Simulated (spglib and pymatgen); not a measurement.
```cif
data_Y4Zn34
_chemical_formula_sum 'Y4 Zn34'
_space_group_name_H-M_alt 'P63/mmc'
_space_group_IT_number 194
_space_group_name_Hall '-P 6c 2c'
_cell_length_a 9.02637
_cell_length_b 9.02637
_cell_length_c 8.69698
_cell_angle_alpha 90.000
_cell_angle_beta 90.000
_cell_angle_gamma 120.000
loop_
_atom_site_label
_atom_site_type_symbol
_atom_site_symmetry_multiplicity
_atom_site_Wyckoff_symbol
_atom_site_fract_x
_atom_site_fract_y
_atom_site_fract_z
_atom_site_occupancy
Y1 Y 2 b 0.00000 0.00000 0.25000 1
Y2 Y 2 d 0.66667 0.33333 0.25000 1
Zn1 Zn 4 f 0.33333 0.66667 0.09821 1
Zn2 Zn 6 g 0.50000 0.50000 0.50000 1
Zn3 Zn 12 j 0.03600 0.36502 0.25000 1
Zn4 Zn 12 k 0.32348 0.16174 0.01936 1
```

### Question
Describe the stacking of atomic layers parallel to (100) and the surface mesh of an ideal cut.

### Answer
Surface mesh 8.697 Å × 9.026 Å, angle 90.0°, area 78.50 Å². The stacking repeats (up to a lateral shift) every 7.817 Å. Layers (atoms within 0.1 Å grouped), per mesh:

```csv
layer,height (Å),atoms,gap to next (Å)
1,0.00,Zn4,0.98
2,0.98,Zn2,0.28
3,1.26,Zn2 Y2,0.28
4,1.55,Zn2,0.98
5,2.53,Zn4,1.31
6,3.84,Zn6 Y,0.28
7,4.12,Zn2,1.06
8,5.17,Zn4,1.06
9,6.23,Zn2,0.28
10,6.51,Y Zn6,1.31
```

Structure: Materials Project mp-1200992, relaxed with DFT. (spglib and pymatgen; tolerance 0.01 Å.)
